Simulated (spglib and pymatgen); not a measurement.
Space group P4₁32 (No. 213); a = 6.5462 Å, b = 6.5462 Å, c = 6.5462 Å, α = 90.00°, β = 90.00°, γ = 90.00°

```
atom  site  symmetry       x       y       z
----  ----  --------  ------  ------  ------
V      12d       ..2  0.1250  0.2066  0.4566
Ga      8c       .3.  0.0621  0.0621  0.0621
```

The cell is strained by -3 % along [111]; perpendicular directions and fractional coordinates are kept.

### Question
Give the symmetry of the changed crystal and its independent sites.

### Answer
Trigonal, point group 32 (order 6, from 24), Pearson symbol hR20. (No energy is implied.) Sites in one of the equivalent settings:

Space group R32, hexagonal axes (No. 155); a = b = 9.258 Å, c = 10.998 Å, α = β = 90.00°, γ = 120.00°

```tsv
atom	site	symmetry	x	y	z
V	9d	.2	0.0000	0.4184	0.0000
V	18f	1	0.0561	0.1939	0.1123
V	9e	.2	0.1684	0.1684	0.5000
Ga	18f	1	0.3748	0.2495	0.0624
Ga	6c	3.	0.0000	0.0000	0.3129
```

Structure: Materials Project mp-1189774, relaxed with DFT. By spglib and pymatgen, symprec 0.01 Å.
